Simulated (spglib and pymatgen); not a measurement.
Space group Fdd2 (No. 43); a = 11.7727 Å, b = 20.9662 Å, c = 4.8801 Å, α = β = γ = 90.00°

```json
[
 {"atom": "Te", "site": "16b", "symmetry": "1", "x": "0.1405", "y": "0.1980", "z": "0.5020"},
 {"atom": "H", "site": "16b", "symmetry": "1", "x": "0.1287", "y": "0.3506", "z": "0.0318"},
 {"atom": "O", "site": "8a", "symmetry": "..2", "x": "0.0000", "y": "0.0000", "z": "0.4536"},
 {"atom": "O", "site": "16b", "symmetry": "1", "x": "0.1839", "y": "0.1178", "z": "0.6639"},
 {"atom": "F", "site": "16b", "symmetry": "1", "x": "0.2980", "y": "0.0372", "z": "0.0863"},
 {"atom": "F", "site": "16b", "symmetry": "1", "x": "0.0312", "y": "0.0705", "z": "0.0147"}
]
```

**Question.** How many optical modes are there at Γ, of which symmetry, and which show in IR and Raman spectra?

**Answer.** Point group mm2, 22 atoms in the primitive cell, 66 modes. Γ = 16A1 + 16A2 + 17B1 + 17B2. Acoustic: A1 + B1 + B2. IR active: 15A1 + 16B1 + 16B2. Raman active: 15A1 + 16A2 + 16B1 + 16B2. Silent: none. (Labels as in phonopy's character tables, standard setting.)

**Question.** State what symmetry allows for the dielectric, piezoelectric and elastic tensors.

**Answer.** 
| Property | Result |
|---|---|
| Point group | mm2 |
| Centre of inversion | no |
| Chiral (Sohncke) group | no |
| Spontaneous polarisation | allowed, components z |
| Dielectric tensor | 3 independent; non-zero ε11, ε22, ε33 |
| Piezoelectric tensor | 5 independent; non-zero d15, d24, d31, d32, d33 |
| Elastic tensor | 9 independent; non-zero C11, C12, C13, C22, C23, C33, C44, C55, C66 |

(Cartesian frame: a along x, b in the xy plane; Voigt indices.)

Structure: Materials Project mp-1191341, relaxed with DFT. Analysis: spglib and pymatgen, 0.01 Å.
